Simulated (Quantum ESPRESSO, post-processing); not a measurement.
# 4H-SiC(11-20), H on both faces: a series in the number of layers, part 5 of 11

Aim: how the results for 4H-SiC(11-20), H on both faces change with the number of layers.

Quantum ESPRESSO 7.5; plane-wave DFT, PBE, GBRV ultrasoft pseudopotentials.

So far. Step 2 (Variable-cell relaxation of the reference):  The last row is no step: it is a fresh SCF in the final cell with a new plane-wave basis, +0 meV from the row before. Step 4 (Relaxation with pw.x, 2 layers): The relaxation lowers the energy by 8 meV an atom.

**7. Self-consistent run, 2 layers: field 0.1 V/Å**

The same atoms in a field; the change of the dipole measures the screening.

File m0.f1.in:

```
&control
  prefix = 'm0.f1'
  outdir = './out'
  pseudo_dir = './pseudo'
  calculation = 'scf'
  tprnfor = .true.
  tefield = .true.
  dipfield = .true.
/
&system
  ibrav = 0
  nat = 32
  ntyp = 3
  ecutwfc = 40
  ecutrho = 200
  occupations = 'smearing'
  smearing = 'fd'
  degauss = 0.002
  edir = 3
  emaxpos = 0.97
  eopreg = 0.04
  eamp = 0.00194469
  nbnd = 44
/
&electrons
  conv_thr = 1e-09
  mixing_beta = 0.4
  electron_maxstep = 120
  mixing_mode = 'plain'
  startingpot = 'file'
/
ATOMIC_SPECIES
  H   1.0080  h_pbe_v1.4.uspp.F.UPF
  Si  28.0850  si_pbe_v1.uspp.F.UPF
  C   12.0110  c_pbe_v1.2.uspp.F.UPF
CELL_PARAMETERS angstrom
  5.35750969300000 0.00000000000000 0.00000000000000
  0.00000000000000 10.12656324000000 0.00000000000000
  0.00000000000000 0.00000000000000 19.93839534445025
ATOMIC_POSITIONS crystal
  H   0.875897774600 0.955708879400 0.398385970800
  H   0.460219908100 0.204718972700 0.398865581200
  H   0.790768892000 0.455708879400 0.398385970800
  H   0.206446758600 0.704718972700 0.398865581200
  H   0.907137578300 0.223359239100 0.418124069000
  H   0.239015105500 0.470636227400 0.418275328700
  H   0.759529088300 0.723359239100 0.418124069000
  H   0.427651561200 0.970636227400 0.418275328700
  Si  0.002838110400 0.000815683100 0.461448706300
  Si  0.331704524200 0.250615630900 0.461684491800
  Si  0.663828556300 0.500815683100 0.461448706300
  Si  0.334962142400 0.750615630900 0.461684491800
  C   0.004742077800 0.186157430900 0.463203377200
  C   0.337813052700 0.434907418900 0.463612226200
  C   0.661924588900 0.686157430900 0.463203377200
  C   0.328853613900 0.934907418900 0.463612226200
  Si  0.502838110400 0.000815683100 0.538551293600
  Si  0.831704524200 0.250615630900 0.538315508200
  Si  0.163828556300 0.500815683100 0.538551293600
  Si  0.834962142400 0.750615630900 0.538315508200
  C   0.504742077800 0.186157430900 0.536796622700
  C   0.837813052700 0.434907418900 0.536387773800
  C   0.161924588900 0.686157430900 0.536796622700
  C   0.828853613900 0.934907418900 0.536387773800
  H   0.407137578300 0.223359239100 0.581875930900
  H   0.739015105500 0.470636227400 0.581724671300
  H   0.259529088300 0.723359239100 0.581875931000
  H   0.927651561200 0.970636227400 0.581724671300
  H   0.375897774600 0.955708879400 0.601614029200
  H   0.960219908100 0.204718972700 0.601134418800
  H   0.290768892000 0.455708879400 0.601614029200
  H   0.706446758600 0.704718972700 0.601134418800
K_POINTS automatic
  4 2 1 0 0 0
```

Started as:

```
$ cp -r out/m0.f0.save out/m0.f1.save
$ OMP_NUM_THREADS=1 mpirun -n 4 pw.x -nk 1 -in m0.f1.in > m0.f1.out
```

The program printed:

```text
[banner, memory and clock lines left out]
Program PWSCF v.7.5 starts
[citation notice left out]

[...]
bravais-lattice index     =            0
     lattice parameter (alat)  =      10.1242  a.u.
     unit-cell volume          =    7299.8149 (a.u.)^3
     number of atoms/cell      =           32
     number of atomic types    =            3
     number of electrons       =        80.00
     number of Kohn-Sham states=           44
     kinetic-energy cutoff     =      40.0000  Ry
     charge density cutoff     =     200.0000  Ry
     scf convergence threshold =      1.0E-09
     mixing beta               =       0.4000
     number of iterations used =            8  plain     mixing
     Exchange-correlation= SLA  PW   PBE  PBE
                           (   1   4   3   4   0   0   0)

[...]
PseudoPot. # 1 for H  read from file:
     ./pseudo/h_pbe_v1.4.uspp.F.UPF
     Pseudo is Ultrasoft, Zval =  1.0
     Generated by new atomic code, or converted to UPF format
     Using radial grid of  615 points,  2 beta functions with:
                l(1) =   0
                l(2) =   0
     Q(r) pseudized with  8 coefficients,  rinner =    0.700

     PseudoPot. # 2 for Si read from file:
     ./pseudo/si_pbe_v1.uspp.F.UPF
     Pseudo is Ultrasoft + core correction, Zval =  4.0
     Generated by new atomic code, or converted to UPF format
     Using radial grid of  899 points,  6 beta functions with:
                l(1) =   0
                l(2) =   0
                l(3) =   1
                l(4) =   1
                l(5) =   2
                l(6) =   2
     Q(r) pseudized with  8 coefficients,  rinner =    0.900   0.900   0.900
                                                       0.900   0.900

     PseudoPot. # 3 for C  read from file:
     ./pseudo/c_pbe_v1.2.uspp.F.UPF
     Pseudo is Ultrasoft + core correction, Zval =  4.0
     Generated by new atomic code, or converted to UPF format
     Using radial grid of  721 points,  4 beta functions with:
                l(1) =   0
                l(2) =   0
                l(3) =   1
                l(4) =   1
     Q(r) pseudized with  8 coefficients,  rinner =    1.100   1.100   1.100

     atomic species   valence    mass     pseudopotential
     H                 1.00     1.00800     H ( 1.00)
     Si                4.00    28.08500     Si( 1.00)
     C                 4.00    12.01100     C ( 1.00)

     No symmetry found

[...]
number of k points=     6  Fermi-Dirac smearing, width (Ry)=  0.0020
[...]
Dense  grid:   348579 G-vectors     FFT dimensions: (  45,  90, 180)

     Smooth grid:   249571 G-vectors     FFT dimensions: (  45,  80, 160)

     The initial density is read from file :
     ./out/m0.f1.save/charge-density

     negative rho (up, down):  4.124E-03 0.000E+00

     Adding external electric field

     Computed dipole along edir(3) :
        Dipole                0.0000 Ry au,          0.0001 Debye
        Dipole field          0.0000 Ry au,

        E field amplitude [Ha a.u.]:  1.9447E-03
        Potential amp.        0.1407 Ry
        Total length         36.1710 bohr

     Starting wfcs are   80 randomized atomic wfcs

     per-process dynamical memory:   125.7 Mb

     Self-consistent Calculation

     iteration #  1     ecut=    40.00 Ry     beta= 0.40
     Davidson diagonalization with overlap
     c_bands:  2 eigenvalues not converged
     ethr =  1.00E-05,  avg # of iterations = 17.7

     negative rho (up, down):  4.126E-03 0.000E+00

     Adding external electric field

     Computed dipole along edir(3) :
        Dipole                0.3611 Ry au,          0.9177 Debye
        Dipole field          0.0006 Ry au,

        E field amplitude [Ha a.u.]:  1.9447E-03
        Potential amp.        0.0957 Ry
        Total length         36.1710 bohr

     total energy              =    -187.62460284 Ry
     estimated scf accuracy    <       0.00610657 Ry

     iteration #  2     ecut=    40.00 Ry     beta= 0.40
[...]
c_bands:  1 eigenvalues not converged
[...]
negative rho (up, down):  4.126E-03 0.000E+00

[...]
Dipole                0.2277 Ry au,          0.5788 Debye
[...]
E field amplitude [Ha a.u.]:  1.9447E-03
[...]
total energy              =    -187.62670968 Ry
     estimated scf accuracy    <       0.00296464 Ry

     iteration #  3     ecut=    40.00 Ry     beta= 0.40
[...]
negative rho (up, down):  4.127E-03 0.000E+00

[...]
Dipole                0.2092 Ry au,          0.5318 Debye
[...]
E field amplitude [Ha a.u.]:  1.9447E-03
[...]
total energy              =    -187.62709704 Ry
     estimated scf accuracy    <       0.00006726 Ry

     iteration #  4     ecut=    40.00 Ry     beta= 0.40
[...]
negative rho (up, down):  4.125E-03 0.000E+00

[...]
Dipole                0.2248 Ry au,          0.5714 Debye
[...]
E field amplitude [Ha a.u.]:  1.9447E-03
[...]
total energy              =    -187.62715402 Ry
     estimated scf accuracy    <       0.00004937 Ry

     iteration #  5     ecut=    40.00 Ry     beta= 0.40
[...]
negative rho (up, down):  4.125E-03 0.000E+00

[...]
Dipole                0.2309 Ry au,          0.5870 Debye
[...]
E field amplitude [Ha a.u.]:  1.9447E-03
[...]
total energy              =    -187.62715847 Ry
     estimated scf accuracy    <       0.00000266 Ry

     iteration #  6     ecut=    40.00 Ry     beta= 0.40
[...]
negative rho (up, down):  4.124E-03 0.000E+00

[...]
Dipole                0.2286 Ry au,          0.5812 Debye
[...]
E field amplitude [Ha a.u.]:  1.9447E-03
[...]
total energy              =    -187.62715948 Ry
     estimated scf accuracy    <       0.00000100 Ry

     iteration #  7     ecut=    40.00 Ry     beta= 0.40
[...]
negative rho (up, down):  4.124E-03 0.000E+00

[...]
Dipole                0.2290 Ry au,          0.5821 Debye
[...]
E field amplitude [Ha a.u.]:  1.9447E-03
[...]
total energy              =    -187.62715970 Ry
     estimated scf accuracy    <       0.00000002 Ry

     iteration #  8     ecut=    40.00 Ry     beta= 0.40
[...]
negative rho (up, down):  4.124E-03 0.000E+00

[...]
Dipole                0.2293 Ry au,          0.5828 Debye
[...]
E field amplitude [Ha a.u.]:  1.9447E-03
[...]
total energy              =    -187.62715970 Ry
     estimated scf accuracy    <       0.00000001 Ry

     iteration #  9     ecut=    40.00 Ry     beta= 0.40
[...]
negative rho (up, down):  4.123E-03 0.000E+00

[...]
Dipole                0.2294 Ry au,          0.5831 Debye
[...]
E field amplitude [Ha a.u.]:  1.9447E-03
[...]
End of self-consistent calculation

          k = 0.0000 0.0000 0.0000 ( 31145 PWs)   bands (ev):

   -16.6496 -15.6173 -15.5849 -14.1481 -13.9228 -13.8761 -13.8618 -13.8121
   -10.2998 -10.0278  -9.9436  -9.9312  -9.1781  -8.9000  -8.6390  -8.5736
    -8.4976  -8.1687  -8.0912  -7.3397  -7.0274  -7.0052  -6.7114  -6.6988
    -6.3404  -5.6864  -5.5726  -5.3737  -5.3016  -5.2698  -5.1106  -5.0860
    -4.9495  -4.7858  -4.5820  -4.4554  -4.1602  -3.8814  -3.7011  -3.3337
     0.9408   1.6794   1.7140   2.2024

          k = 0.0000-0.2645 0.0000 ( 31226 PWs)   bands (ev):

   -16.3779 -16.3779 -14.5036 -14.5036 -14.0479 -14.0479 -13.8605 -13.8605
    -9.9850  -9.9850  -9.8077  -9.8077  -9.4976  -9.4976  -8.2846  -8.2846
    -8.2644  -8.2644  -7.5463  -7.5463  -7.4450  -7.4450  -7.0138  -7.0138
    -5.6276  -5.6276  -5.4489  -5.4489  -5.3566  -5.3566  -5.2205  -5.2205
    -4.7934  -4.7934  -4.3059  -4.3059  -4.0595  -4.0595  -3.5620  -3.5620
     1.1664   1.1664   1.7669   1.7669

[...]
the Fermi energy is    -2.3745 ev

!    total energy              =    -187.62715970 Ry
     estimated scf accuracy    <          2.9E-10 Ry
     smearing contrib. (-TS)   =      -0.00000000 Ry
     internal energy E=F+TS    =    -187.62715970 Ry

     The total energy is F=E-TS. E is the sum of the following terms:
     one-electron contribution =   -1651.02599323 Ry
     hartree contribution      =     840.91715406 Ry
     xc contribution           =     -75.85317688 Ry
     ewald contribution        =     698.33565806 Ry
     electric field correction =      -0.00080171 Ry

     convergence has been achieved in   9 iterations

     negative rho (up, down):  4.123E-03 0.000E+00

     Forces acting on atoms (cartesian axes, Ry/au):

     atom    1 type  1   force =    -0.00018345   -0.00036490   -0.00102400
     atom    2 type  1   force =     0.00019445   -0.00021982   -0.00084815
     atom    3 type  1   force =     0.00018343   -0.00036489   -0.00102399
     atom    4 type  1   force =    -0.00019446   -0.00021983   -0.00084816
     atom    5 type  1   force =    -0.00036365    0.00007126    0.00003170
     atom    6 type  1   force =    -0.00024747    0.00005825    0.00027864
     atom    7 type  1   force =     0.00036365    0.00007126    0.00003169
     atom    8 type  1   force =     0.00024746    0.00005824    0.00027864
     atom    9 type  2   force =     0.00060759    0.00024926    0.00210512
     atom   10 type  2   force =    -0.00010078    0.00022217    0.00229606
     atom   11 type  2   force =    -0.00060761    0.00024923    0.00210513
     atom   12 type  2   force =     0.00010076    0.00022218    0.00229608
     atom   13 type  3   force =     0.00047124    0.00020887   -0.00143289
     atom   14 type  3   force =    -0.00004233   -0.00046471   -0.00126149
     atom   15 type  3   force =    -0.00047124    0.00020890   -0.00143290
     atom   16 type  3   force =     0.00004235   -0.00046475   -0.00126148
     atom   17 type  2   force =     0.00046297    0.00022922    0.00153266
     atom   18 type  2   force =     0.00004055    0.00014132    0.00130534
     atom   19 type  2   force =    -0.00046298    0.00022920    0.00153264
     atom   20 type  2   force =    -0.00004053    0.00014133    0.00130534
     atom   21 type  3   force =     0.00008294    0.00043270   -0.00106707
     atom   22 type  3   force =    -0.00040812   -0.00013286   -0.00124043
     atom   23 type  3   force =    -0.00008294    0.00043270   -0.00106708
     atom   24 type  3   force =     0.00040817   -0.00013287   -0.00124038
     atom   25 type  1   force =    -0.00017907   -0.00005156    0.00006335
     atom   26 type  1   force =    -0.00003442   -0.00008019   -0.00020893
     atom   27 type  1   force =     0.00017906   -0.00005156    0.00006336
     atom   28 type  1   force =     0.00003443   -0.00008018   -0.00020893
     atom   29 type  1   force =     0.00004607   -0.00023461   -0.00016206
     atom   30 type  1   force =    -0.00005398   -0.00006437   -0.00036787
     atom   31 type  1   force =    -0.00004606   -0.00023461   -0.00016206
     atom   32 type  1   force =     0.00005398   -0.00006438   -0.00036788

     Total force =     0.006977     Total SCF correction =     0.000038

[...]
```

Elapsed: 2.3 min, on 4 MPI ranks of Arm Neoverse N1, shared host; peak memory 1.7 GiB; 9.3 min of CPU time.

Read from the output:

```
free energy                          : -2552.7976 eV
Fermi energy                         : -2.374 eV
dipole along the normal              : 0.1214 e·Å
valence top, on the run's zero       : -3.334 eV
conduction bottom, on the run's zero : 0.9408 eV
gap by band count                    : 4.275 eV
```

**8. Potential by pp.x, 2 layers**

File m0.f1.pot.in:

```
&inputpp
  prefix = 'm0.f1'
  outdir = './out'
  filplot = 'm0.f1.pot.dat'
  plot_num = 11
/
```

Started as:

```
$ OMP_NUM_THREADS=1 mpirun -n 4 pp.x -in m0.f1.pot.in > m0.f1.pot.out
```

The program printed:

```text
[banner, memory and clock lines left out]
Program POST-PROC v.7.5 starts
[citation notice left out]

[...]
./out/m0.f1.save/

[...]
negative rho (up, down):  4.123E-03 0.000E+00

     Adding external electric field

     Computed dipole along edir(3) :
        Dipole                0.2294 Ry au,          0.5831 Debye
        Dipole field          0.0004 Ry au,

        E field amplitude [Ha a.u.]:  1.9447E-03
        Potential amp.        0.1121 Ry
        Total length         36.1710 bohr

     Calling punch_plot, plot_num =  11

     Adding external electric field

     Computed dipole along edir(3) :
        Dipole                0.2294 Ry au,          0.5831 Debye
        Dipole field          0.0004 Ry au,

        E field amplitude [Ha a.u.]:  1.9447E-03
        Potential amp.        0.1121 Ry
        Total length         36.1710 bohr

     Writing data to file  m0.f1.pot.dat
     Message from routine chdens:
     namelist plot not found or invalid, exiting
```

It took 2.6 s on 4 MPI ranks; peak memory 0.46 GiB; 9.9 s of CPU time.

Numbers from this step:

| Property | Result |
| --- | --- |
| slope of the potential above | 0.09998 eV/Å |
| slope of the potential below | 0.1000 eV/Å |

Electrostatic potential energy of an electron, with the sawtooth; zero at the highest filled level of the SCF mesh. Table of potential energy, planar mean by z:

| z (Å) | potential energy, planar mean (eV) |
| --- | --- |
| 0 | 5.45 |
| 1 | 5.15 |
| 2 | 5.25 |
| 3 | 5.35 |
| 4 | 5.45 |
| 5 | 5.55 |
| 6 | 5.64 |
| 7 | 5.55 |
| 8 | 2.46 |
| 9 | -8.62 |
| 10 | -2.44 |
| 11 | -7.56 |
| 12 | 2.84 |
| 13 | 5.79 |
| 14 | 6.04 |
| 15 | 6.15 |
| 16 | 6.25 |
| 17 | 6.35 |
| 18 | 6.45 |
| 19 | 6.55 |

The slope in the vacuum is 0.100 eV/Å for an applied 0.10 V/Å, as it should be.

**9. Response between 0 and 0.1 V/A, ions held, 2 layers**

The polarisability follows from the two dipoles.

Numbers from this step:

* change of slope in the vacuum: 0.10000 eV/Å
* polarisability a cell: 17.48 Å³
* sheet polarisability 4πα/A: 4.048 Å

Change of the potential energy, second field less first against z:

| z (Å) | change of the potential energy, second field less first (eV) |
| --- | --- |
| 0.0 | -0.397 |
| 0.5 | -0.744 |
| 1.0 | -0.694 |
| 1.5 | -0.644 |
| 2.0 | -0.594 |
| 2.5 | -0.544 |
| 3.0 | -0.494 |
| 3.5 | -0.444 |
| 4.0 | -0.394 |
| 4.5 | -0.344 |
| 5.0 | -0.294 |
| 5.5 | -0.244 |
| 6.0 | -0.195 |
| 6.5 | -0.146 |
| 7.0 | -0.100 |
| 7.5 | -0.0620 |
| 8.0 | -0.0371 |
| 8.5 | -0.0253 |
| 9.0 | -0.0160 |
| 9.5 | -0.00580 |
| 10.0 | 3.0e-4 |
| 10.5 | 0.00690 |
| 11.0 | 0.0173 |
| 11.5 | 0.0265 |
| 12.0 | 0.0396 |
| 12.5 | 0.0666 |
| 13.0 | 0.107 |
| 13.5 | 0.153 |
| 14.0 | 0.202 |
| 14.5 | 0.251 |
| 15.0 | 0.301 |
| 15.5 | 0.351 |
| 16.0 | 0.401 |
| 16.5 | 0.451 |
| 17.0 | 0.501 |
| 17.5 | 0.551 |
| 18.0 | 0.601 |
| 18.5 | 0.651 |
| 19.0 | 0.701 |
| 19.5 | 0.433 |

(Part 5 of 11 ends here.)

[Logs are printed without paths, hosts, clocks, repeated set-up lines and the standing remarks that a program may print on its own settings, such as how far it seeks lower states.]

[Hosts, paths, dates, database ids (printed as entryN), source tags and the programs' standing remarks are cut or masked in the printed files.]

[Maps of the electrostatic potential energy from the unnamed code leave out the sawtooth potential of an applied field or a dipole correction, so their vacuum need not be flat; planar profiles and work functions include it.]
